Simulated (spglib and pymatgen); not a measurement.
```cif
data_Al4Ba6Sn4
_chemical_formula_sum 'Ba6 Al4 Sn4'
_space_group_name_H-M_alt 'Immm'
_space_group_IT_number 71
_space_group_name_Hall '-I 2 2'
_cell_length_a 4.62145
_cell_length_b 5.30176
_cell_length_c 20.71474
_cell_angle_alpha 90.000
_cell_angle_beta 90.000
_cell_angle_gamma 90.000
loop_
_atom_site_label
_atom_site_type_symbol
_atom_site_symmetry_multiplicity
_atom_site_Wyckoff_symbol
_atom_site_fract_x
_atom_site_fract_y
_atom_site_fract_z
_atom_site_occupancy
Ba1 Ba 2 b 0.50000 0.00000 0.00000 1
Ba2 Ba 4 i 0.00000 0.00000 0.18214 1
Al1 Al 4 j 0.00000 0.50000 0.06172 1
Sn1 Sn 4 i 0.00000 0.00000 0.36480 1
```

Question: Decompose the zone-centre vibrations into irreducible representations and say which are IR or Raman active.

Answer: Point group mmm, 7 atoms in the primitive cell, 21 modes. Γ = 3Ag + 3B2g + 3B3g + 4B1u + 4B2u + 4B3u. Acoustic: B1u + B2u + B3u. IR active: 3B1u + 3B2u + 3B3u. Raman active: 3Ag + 3B2g + 3B3g. Silent: none. (Labels as in phonopy's character tables, standard setting.)

The structure is the DFT-relaxed one (GGA, GGA+U or r2SCAN) of Materials Project entry mp-7377. Worked out with spglib and pymatgen to 0.01 Å.
